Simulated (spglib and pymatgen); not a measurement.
The cell below is in an arbitrary setting: basis, origin, orientation and order of atoms are not standard.

```cif
data_BiEuO8V2
_chemical_formula_sum 'Bi1 Eu1 O8 V2'
_space_group_name_H-M_alt 'P 1'
_space_group_IT_number 1
_cell_length_a 9.82286
_cell_length_b 11.05356
_cell_length_c 6.13857
_cell_angle_alpha 150.075
_cell_angle_beta 36.861
_cell_angle_gamma 146.455
loop_
_space_group_symop_operation_xyz
  'x, y, z'
loop_
_atom_site_label
_atom_site_type_symbol
_atom_site_fract_x
_atom_site_fract_y
_atom_site_fract_z
_atom_site_occupancy
Bi1 Bi 0.05002 0.07436 0.59791 1
Eu1 Eu 0.55002 0.32436 0.84791 1
O1 O 0.73241 0.83594 0.35949 1
O2 O 0.23263 0.40302 0.56135 1
O3 O 0.86741 0.40302 0.29179 1
O4 O 0.36763 0.47116 0.99471 1
O5 O 0.73241 0.99517 0.15394 1
O6 O 0.23263 0.92831 0.45186 1
O7 O 0.86741 0.56309 0.08664 1
O8 O 0.36763 0.99517 0.88350 1
V1 V 0.05002 0.57436 0.09791 1
V2 V 0.55002 0.82436 0.34791 1
```

Q: Reduce this cell to its standard setting and name the space group.

A: Tetragonal, point group -42m, Pearson symbol tI24; the primitive cell holds 12 atoms. Sites, in one of the equivalent choices of origin:

Space group I-4m2 (No. 119); a = b = 7.365 Å, c = 6.500 Å, α = β = γ = 90.00°

```json
[
 {"atom": "Eu", "site": "2d", "symmetry": "-4m2", "x": "0.5000", "y": "0.0000", "z": "0.2500"},
 {"atom": "V", "site": "2c", "symmetry": "-4m2", "x": "0.0000", "y": "0.5000", "z": "0.2500"},
 {"atom": "V", "site": "2b", "symmetry": "-4m2", "x": "0.0000", "y": "0.0000", "z": "0.5000"},
 {"atom": "Bi", "site": "2a", "symmetry": "-4m2", "x": "0.0000", "y": "0.0000", "z": "0.0000"},
 {"atom": "O", "site": "8i", "symmetry": ".m.", "x": "0.0000", "y": "0.3176", "z": "0.0792"},
 {"atom": "O", "site": "8i", "symmetry": ".m.", "x": "0.1826", "y": "0.0000", "z": "0.3287"}
]
```

Structure: Materials Project mp-1225151, relaxed with DFT. Analysis: spglib and pymatgen, 0.01 Å.
